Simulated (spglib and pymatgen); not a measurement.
```cif
data_Cu3Ho3O6
_chemical_formula_sum 'Ho3 Cu3 O6'
_space_group_name_H-M_alt 'R-3m :H'
_space_group_IT_number 166
_space_group_name_Hall '-R 3 2"'
_cell_length_a 3.49692
_cell_length_b 3.49692
_cell_length_c 17.03512
_cell_angle_alpha 90.000
_cell_angle_beta 90.000
_cell_angle_gamma 120.000
loop_
_atom_site_label
_atom_site_type_symbol
_atom_site_symmetry_multiplicity
_atom_site_Wyckoff_symbol
_atom_site_fract_x
_atom_site_fract_y
_atom_site_fract_z
_atom_site_occupancy
Ho1 Ho 3 b 0.00000 0.00000 0.50000 1
Cu1 Cu 3 a 0.00000 0.00000 0.00000 1
O1 O 6 c 0.00000 0.00000 0.10645 1
```

Problem. What layers does a cut along (012) meet, and what is the surface unit cell?

Solution. Surface mesh 3.497 Å × 6.027 Å, angle 90.0°, area 21.07 Å². The stacking repeats (up to a lateral shift) every 2.853 Å. Layers (atoms within 0.1 Å grouped), per mesh:

```tsv
layer	height (Å)	atoms	gap to next (Å)
1	0.00	O	0.61
2	0.61	Ho Cu	0.61
3	1.21	O	1.64
```

Structure: Materials Project mp-754472, relaxed with DFT. Worked out with spglib and pymatgen to 0.01 Å.
